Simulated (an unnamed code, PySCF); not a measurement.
The pair A = H2O (SMILES O) (first 3 atoms), B = C3H8O (SMILES CC(C)O); geometry from B3LYP-D3(BJ)/def2-TZVP.
(charge 0, multiplicity 1):
```
atom    x (Å)    y (Å)   z (Å)
----  -------  -------  ------
O     -0.5100  -0.2500  0.8198
H     -0.8964   0.4894  0.3410
H     -0.8404  -0.1695  1.7318
C      1.0367  -1.1828  3.9209
C      0.1286  -0.0105  4.2592
C      0.6992   1.3225  3.8152
O     -1.1505  -0.1470  3.6011
H      1.9991  -1.0795  4.4260
H      1.2091  -1.2297  2.8445
H      0.5937  -2.1288  4.2431
H     -0.0485   0.0160  5.3412
H      0.0072   2.1317  4.0504
H      0.8784   1.3152  2.7388
H      1.6447   1.5164  4.3234
H     -1.5391  -0.9918  3.8550
```

Rows in 6-31G* carry no dispersion term and start afresh at each structure (6-31G* with six Cartesian d functions). MP2/6-31G* freezes PySCF's default core.

Codes used: the unnamed code with Gaussian orbitals; PySCF for 6-31G* rows. Each number belongs to the level named beside it.

Total energies (hartree), monomers frozen at their geometry in the pair:

```
structure              PBE/def2-TZVPPD  B3LYP/def2-TZVPPD    MP2/6-31G*
---------------------  ---------------  -----------------  ------------
AB                        -270.5788457       -270.9257612  -269.9009232
A in the pair's basis      -76.3836221        -76.4693642   -76.2000627
B in the pair's basis     -194.1861873       -194.4486227  -193.6924027
A                          -76.3835582        -76.4693058   -76.1967241
B                         -194.1861316       -194.4485694  -193.6892271
```

Work out the interaction energy without and with the counterpoise correction, and the superposition error, for each level.


E(AB) − E(A) − E(B), times 627.509 kcal/mol, with the monomers in their own basis and then in the pair's basis:
- PBE/def2-TZVPPD: -5.75 uncorrected, -5.67 corrected; the monomers gain 0.08 kcal/mol from borrowed functions
- B3LYP/def2-TZVPPD: -4.95 uncorrected, -4.88 corrected; the monomers gain 0.07 kcal/mol from borrowed functions
- MP2/6-31G*: -9.40 uncorrected, -5.31 corrected; the monomers gain 4.09 kcal/mol from borrowed functions
